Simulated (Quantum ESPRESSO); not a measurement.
```yaml
crystal:
  lattice:
    - [2.02966, 1.17182, 6.45391]
    - [-2.02966, 1.17182, 6.45391]
    - [0.00000, -2.34365, 6.45391]
  atoms:
    - { symbol: Li, position: [0.50000, 0.50000, 0.50000] }
    - { symbol: Y, position: [0.00000, 0.00000, 0.00000] }
    - { symbol: Se, position: [0.75109, 0.75109, 0.75109] }
    - { symbol: Se, position: [0.24891, 0.24891, 0.24891] }
```
The geometry is a computed Materials Project entry, not a measured one. It is LiYSe2 in R-3m; whether this form has been observed was not checked. Stability against distortions was not tested. The run has no spin polarisation.

A lattice sum over point charges, one formal value an element (Li +1, Y +3, Se -2), with no Sternheimer factor, costs far less than a self-consistent run. Taken along the main axis of each site's self-consistent tensor, it gives:

| site | V along that axis, point charges (a.u.) |
|---|---|
| Y (atom 2) | -0.021 |
| Se (atoms 3, 4) | -0.002 |

Q: How do the values of PBE PAW (JTH datasets; density from pw.x of a modified build of Quantum ESPRESSO, gradients reconstructed from it by a script) compare?

A: 
```csv
site,"Vzz, PAW (a.u.)",PAW over point charges
Y,0.045,-2.1
Se,-0.043,–
```
Along that axis the sign differs on Y.  Cores are frozen. Y, Se had no test against all-electron runs.
